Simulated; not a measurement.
## Input and output of a self-consistent single point for Ga2O3 (C2/m, 10 atoms in the cell) (unnamed code)

Method of the run: PBE, PAW files (plane waves; the unnamed code).

Input:

Input for the unnamed code:
```yaml
# Ga2O3
crystal:
  lattice:
    - [6.16234000, -1.52927100, 0.00000000]
    - [6.16234000, 1.52927100, 0.00000000]
    - [-1.38911000, 0.00000000, 5.67069100]
  atoms:
    - { symbol: Ga, position: [0.34116000, 0.34116000, 0.68527000] }
    - { symbol: Ga, position: [0.65884000, 0.65884000, 0.31473000] }
    - { symbol: Ga, position: [0.90953000, 0.90953000, 0.20521000] }
    - { symbol: Ga, position: [0.09047000, 0.09047000, 0.79479000] }
    - { symbol: O, position: [0.50353000, 0.50353000, 0.74334000] }
    - { symbol: O, position: [0.49647000, 0.49647000, 0.25666000] }
    - { symbol: O, position: [0.82663000, 0.82663000, 0.43677000] }
    - { symbol: O, position: [0.17337000, 0.17337000, 0.56323000] }
    - { symbol: O, position: [0.16450000, 0.16450000, 0.10915000] }
    - { symbol: O, position: [0.83550000, 0.83550000, 0.89085000] }
basis:
  ecutwfc: 420.0 eV
kpoints:
  mp_grid: { grid: [7, 7, 4] }
hamiltonian:
  xc: pbe
  pseudopotentials: { paw: { folder: ./paw }, kind: paw }
scf:
  occupations: { method: fixed }
output:
  forces: true
  eigenvalues: true
  stress: true
```

Output (repeated stretches shortened):

```
WARN dft: RAYON_NUM_THREADS=1 ignored (pool sized by the plan → 1); use --threads N
basis.fft_grid_basis auto: the FFT boxes are laid along the combinations [[1, -1, 0], [0, 1, 0], [0, 0, 1]] of the cell's own vectors, 3.059, 6.349 and 5.838 Å …
Pseudopotentials: kind: paw
Pseudopotential: Ga, paw, valence charge 13
Pseudopotential: O, paw, valence charge 6
Crystal: 10 atoms, lattice volume = 106.880 Å³
Basis set: ecut = 420 eV, 2085 PW (Γ), FFT grids on a1−a2, a2, a3, exchange–correlation on 48×90×80 points (8 copies of the dense FFT grid, shifted against one another)
Bands: 54, of which v1, the nominal top of the filled ones, is band 44 counted from 1 (43 counted from 0)
Symmetry: 4 space group operations
Space group: C2/m (ITA 12), of the structure as read, at distance tolerance 4.7e-5 Å
k-points: 60 of 196
Initial density: superposition of atomic densities (chi_scale 0.1, normalization cell, long waves kept (reshape's long-wave potential 0.03 eV rms))
Initial wavefunctions: pseudopotential atomic-orbital guess
Eigensolver: davidson
Functional: x = pbe(κ = 0.804, μ = 0.2195149727645171), c = pbe(β = 0.06672455060314922)
SCF iter   1: F=—  HF=-18542.594977 eV  |F-HF|=—  |Δ(HF+E_count)|=         —  Δρ=1.21e-1  dr2=7.52e0  ethr=3.10e-3  ⟨swp⟩=4.0  Hψ=9233  notcnv=0  defer=347
all-band conjugate gradients solve this SCF's bands
preconditioner: auto → Resta (q_TF=auto, 2.641 Å⁻¹)
SCF iter   2: F=—  HF=-18540.678955 eV  |F-HF|=—  |Δ(HF+E_count)|=    1.92e0  Δρ=5.37e-2  dr2=1.44e0  ethr=3.10e-3  ⟨swp⟩=2.1  Hψ=6342  notcnv=0  defer=362
SCF iter   3: F=—  HF=-18540.165289 eV  |F-HF|=—  |Δ(HF+E_count)|=   5.14e-1  Δρ=1.60e-2  dr2=2.06e-1  ethr=1.64e-3  ⟨swp⟩=3.0  Hψ=4597  notcnv=0  defer=450
SCF iter   4: F=—  HF=-18540.113670 eV  |F-HF|=—  |Δ(HF+E_count)|=   5.16e-2  Δρ=4.79e-3  dr2=1.91e-2  ethr=2.34e-4  ⟨swp⟩=2.0  Hψ=5403  notcnv=0  defer=480
SCF iter   5: F=—  HF=-18540.127415 eV  |F-HF|=—  |Δ(HF+E_count)|=   1.37e-2  Δρ=2.57e-3  dr2=5.03e-3  ethr=2.17e-5  ⟨swp⟩=2.0  Hψ=5628  notcnv=0  defer=480
SCF iter   6: F=—  HF=-18540.130069 eV  |F-HF|=—  |Δ(HF+E_count)|=   2.65e-3  Δρ=3.68e-4  dr2=1.24e-4  ethr=5.72e-6  ⟨swp⟩=2.0  Hψ=5403  notcnv=0  defer=480
SCF iter   7: F=—  HF=-18540.130294 eV  |F-HF|=—  |Δ(HF+E_count)|=   2.25e-4  Δρ=2.45e-4  dr2=5.04e-5  ethr=1.41e-7  ⟨swp⟩=2.0  Hψ=5752  notcnv=0  defer=466
SCF iter   8: F=—  HF=-18540.130404 eV  |F-HF|=—  |Δ(HF+E_count)|=   1.10e-4  Δρ=9.98e-5  dr2=7.42e-6  ethr=5.73e-8  ⟨swp⟩=2.0  Hψ=5757  notcnv=0  defer=237
SCF iter   9: F=—  HF=-18540.130404 eV  |F-HF|=—  |Δ(HF+E_count)|=   8.71e-7  Δρ=2.31e-5  dr2=4.42e-7  ethr=8.43e-9  ⟨swp⟩=2.0  Hψ=5150  notcnv=0  defer=237
SCF iter  10: F=-18540.130405 eV  HF=-18540.130405 eV  |F-HF|=1.15e-8  |Δ(HF+E_count)|=   3.63e-7  Δρ=6.60e-6  dr2=3.69e-8  ethr=1.14e-10  ⟨swp⟩=10.8  Hψ=15960  notcnv=0
SCF 1 converged in 10 iterations: F = -18540.130405 eV  dr2 = 3.69e-8
SCF converged after 10 iterations
Free energy (F): -18540.130405 eV
Harris-Foulkes:  -18540.130405 eV  (|F-HF|=1.15e-8)
Internal energy: -18540.130405 eV  (E = F + TS)
E sigma→0 (E₀):  -18540.130405 eV
Fermi energy:    7.877459 eV
--- Per-component energies (eV) ---
  E_band       = -119.565444
  E_kinetic    = 1462.150242
  E_local      = -7060.074909  (includes V_loc(G=0)·N_el)
  E_nonlocal   = -32.199129
  E_hartree    = 4116.318065
  E_xc         = -676.728850
  E_vxc        = -765.675034  (∫ρ·V_xc dr)
  E_paw        = -8982.233933  (= ΣΔE_a)
  E_vpaw       = -1956.405733  (= ΣTr[D̂ρ^β])
  E_aug_tail   = 0.003772  (compensation charges beyond the density's cutoff)
  E_ewald      = -7367.365663
  E_smearing   = -0.000000  (= −TS)
  E_closure    = 0.000000  (closes the sum)
  Σ components = -18540.130405   (vs F -18540.130405, Δ=0.00e0)
--- Forces (eV/Å), atoms counted from 1 ---
  atom   1  Ga     0.02862910     0.00000000     0.06759470
  atom   2  Ga    -0.02862910    -0.00000000    -0.06759470
  atom   3  Ga     0.05108787    -0.00000000    -0.02844308
  atom   4  Ga    -0.05108787     0.00000000     0.02844308
  atom   5  O      0.04758312    -0.00000000    -0.00242217
  atom   6  O     -0.04758312     0.00000000     0.00242217
  atom   7  O      0.00570696    -0.00000000    -0.00030007
  atom   8  O     -0.00570696     0.00000000     0.00030007
  atom   9  O      0.09496603    -0.00000000     0.00430963
  atom  10  O     -0.09496603     0.00000000    -0.00430963
  max |Σ_I F_I| component: 0.00e0 eV/Å
--- Stress (GPa, compression-positive) ---
        4.557862      -0.000000       0.082421
       -0.000000       4.604347      -0.000000
        0.082421      -0.000000       4.363079
  P = ⅓ Tr σ = 4.5084 GPa (45.084 kbar)
  The stress holds the Pulay correction. Without it, at fixed plane waves, as pw.x and ABINIT print it: P = 4.0589 GPa
--- Band table (eV; the first three rows and the last of 60) ---
  k-point 0: bands = ["-10.9146", "-9.7769", "-9.7623", "-9.6673", "-9.2011", "-9.1852", "-5.0884", "-5.0530", "-5.0481", "-4.9986", "-4.8867", "-4.8831", "-4.8718", "-4.8661", "-4.8120", "-4.6911", "-4.6878", "-4.6815", "-4.6481", "-4.6449", [...]
  k-point 1: bands = ["-10.8119", "-9.9679", "-9.7682", "-9.5873", "-9.2626", "-9.1447", "-5.0723", "-5.0549", "-5.0497", "-4.9955", "-4.9671", "-4.9033", "-4.8673", "-4.8448", "-4.8050", "-4.7078", "-4.7014", "-4.6888", "-4.6853", "-4.6359", [...]
  k-point 2: bands = ["-10.6541", "-10.1831", "-9.7742", "-9.5302", "-9.2869", "-9.1491", "-5.0561", "-5.0517", "-5.0425", "-5.0298", "-4.9745", "-4.9645", "-4.8475", "-4.8149", "-4.8087", "-4.7314", "-4.7297", "-4.7007", "-4.6666", "-4.6581", [...]
  k-point 59: bands = ["-10.4023", "-10.0241", "-9.8698", "-9.5408", "-9.3708", "-9.1005", "-5.0640", "-5.0404", "-5.0126", "-4.9942", "-4.9502", "-4.9401", "-4.8624", "-4.8343", "-4.7977", "-4.7818", "-4.7634", "-4.7564", "-4.6722", "-4.6597", [...]
```

The run converged in 10 iterations.

The starting cell comes from a database of computed structures (which also holds hypothetical and non-ambient phases and stackings), without a prior relaxation at this level. Its lattice was rescaled by a random factor within 2.5 % of one. With a pressure of about 5 GPa the cell is away from its equilibrium volume at this level. The unnamed code's pressure includes its estimate of the finite-basis (Pulay) stress.
